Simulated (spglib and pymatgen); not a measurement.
NbVB₄ in P6/mmm

Space group P6/mmm (No. 191); a = 3.0551 Å, b = 3.0551 Å, c = 6.3630 Å, α = 90.00°, β = 90.00°, γ = 120.00°

```tsv
atom	site	symmetry	x	y	z
Nb	1a	6/mmm	0.0000	0.0000	0.0000
V	1b	6/mmm	0.0000	0.0000	0.5000
B	4h	3m.	0.3333	0.6667	0.2659
```

In a 2×2×2 supercell of the conventional cell, repeated periodically, the Nb atom at (0.0000, 0.0000, 0.0000) of the first cell is replaced by Sc; no atom relaxes.

### Question
Give the symmetry of the changed crystal and its independent sites.

### Answer
Hexagonal, point group 6/mmm (order 24, from 24), Pearson symbol hP48. Geometry alone; nothing is said of energy. Sites in one of the equivalent settings:

Space group P6/mmm (No. 191); a = b = 6.1102 Å, c = 12.7260 Å, α = β = 90.00°, γ = 120.00°

```csv
atom,site,symmetry,x,y,z
Sc,1a,6/mmm,0.0000,0.0000,0.0000
Nb,1b,6/mmm,0.0000,0.0000,0.5000
Nb,3f,mmm,0.0000,0.5000,0.0000
Nb,3g,mmm,0.5000,0.5000,0.5000
V,2e,6mm,0.0000,0.0000,0.2500
V,6i,2mm,0.5000,0.5000,0.2500
B,12o,.m.,0.1667,0.3333,0.3670
B,12o,.m.,0.1667,0.3333,0.1330
B,4h,3m.,0.3333,0.6667,0.3670
B,4h,3m.,0.3333,0.6667,0.1330
```

Structure: Materials Project mp-1220351, relaxed with DFT. Analysis: spglib and pymatgen, 0.01 Å.
